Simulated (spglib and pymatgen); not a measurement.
This cell was written in a non-standard basis with a shifted origin.

```
Cs2Nb3Cl7O5
1.0
   -0.17254    -0.73754    -9.92667
    9.61734     4.25265    -7.12892
    2.09543    -8.87415   -15.19586
Cl Cs Nb O
14 4 6 10
Cartesian
  5.70318   0.02848 -15.82776
  5.01473   0.53925 -12.10104
  0.43706  -2.91773 -12.89445
 10.16346  -2.42503 -25.49471
  3.85789  -3.12788 -11.02978
  1.74434  -1.25187  -7.05696
  5.07862  -6.51304 -23.33809
  7.34801  -3.42677 -23.50032
  3.94388  -7.44136 -19.24891
 10.29082  -4.97982 -21.33374
  7.78501  -1.75134 -19.86113
  9.42984  -5.20660 -27.53369
  1.83032  -5.56534 -15.27609
  4.96955  -2.75309 -17.86674
  8.54295   0.63363 -13.43368
  1.82398  -6.17620 -11.88596
  6.76261  -5.07421 -20.00110
  3.86424  -2.51702 -14.41991
  9.13234   3.22238  -8.26772
  6.88962  -0.80661 -17.80620
  3.02506  -6.42560 -17.23869
  4.07779   1.21119  -9.97120
  2.66316  -2.26763  -9.06718
  8.24340  -4.37150 -25.55525
  2.49596  -8.28428 -16.62727
  6.99898  -5.68897 -25.63044
  4.64629  -6.25055 -16.44438
  7.65278  -2.22029 -16.71739
  1.04193  -2.44268  -9.86148
  5.62616   0.82174  -8.99883
  9.67940  -5.26232 -24.43595
  8.13403   0.51085 -17.73101
  2.75784  -4.71538 -18.11627
  3.19226  -0.40895  -9.67860
```

Q: Reduce this cell to its standard setting and name the space group.

A: Monoclinic, point group 2/m, Pearson symbol mS68; the primitive cell holds 34 atoms. Sites, in one of the equivalent choices of origin:

Space group C2/c (No. 15); a = 17.722 Å, b = 9.077 Å, c = 11.339 Å, α = γ = 90.00°, β = 109.26°

| atom | site | symmetry | x | y | z |
|---|---|---|---|---|---|
| Cs | 8f | 1 | 0.2971 | 0.4557 | 0.1454 |
| Nb | 8f | 1 | 0.0022 | 0.2111 | 0.4742 |
| Nb | 4e | 2 | 0.0000 | 0.5327 | 0.2500 |
| Cl | 8f | 1 | 0.1441 | 0.2094 | 0.1161 |
| Cl | 8f | 1 | 0.1473 | 0.2159 | 0.5358 |
| Cl | 8f | 1 | 0.3563 | 0.0650 | 0.1770 |
| Cl | 4e | 2 | 0.0000 | 0.0966 | 0.2500 |
| O | 8f | 1 | 0.0006 | 0.7117 | 0.1209 |
| O | 8f | 1 | 0.0005 | 0.3969 | 0.3742 |
| O | 4a | -1 | 0.0000 | 0.0000 | 0.0000 |

Structure: Materials Project mp-1201406, relaxed with DFT. By spglib and pymatgen, symprec 0.01 Å.
